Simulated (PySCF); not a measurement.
Stepwise substitution at one centre (Si F-Cl). Isolated molecules, 0 K electronic values unless said otherwise. Strings in code marks are SMILES.

Computed with PBE0-D3(BJ)/def2-TZVP (PySCF 2.14.0). Excitations are Tamm–Dancoff values on a coarser integration grid. The basis has no diffuse functions, so Rydberg states are missing or too high.

| species | S1 excitation (TDA) (eV) | S1–T1 gap (TDA) (eV) | S1 oscillator strength |
|---|---|---|---|
| 0 of 4 F replaced by Cl (`F[Si](F)(F)F`) | 11.45 | – | 0.000 |
| 1 of 4 F replaced by Cl (`F[Si](F)(F)Cl`) | … | 0.64 | 0.026 |
| 2 of 4 F replaced by Cl (`F[Si](F)(Cl)Cl`) | … | 0.65 | 0.037 |
| 3 of 4 F replaced by Cl (`F[Si](Cl)(Cl)Cl`) | 7.86 | 0.51 | 0.000 |
| 4 of 4 F replaced by Cl (`Cl[Si](Cl)(Cl)Cl`) | … | – | 0.000 |

Some entries are withheld; supply them.


- 1 of 4 F replaced by Cl (`F[Si](F)(F)Cl`), S1 excitation (TDA) (eV): 9.22
- 2 of 4 F replaced by Cl (`F[Si](F)(Cl)Cl`), S1 excitation (TDA) (eV): 8.50
- 4 of 4 F replaced by Cl (`Cl[Si](Cl)(Cl)Cl`), S1 excitation (TDA) (eV): 7.54
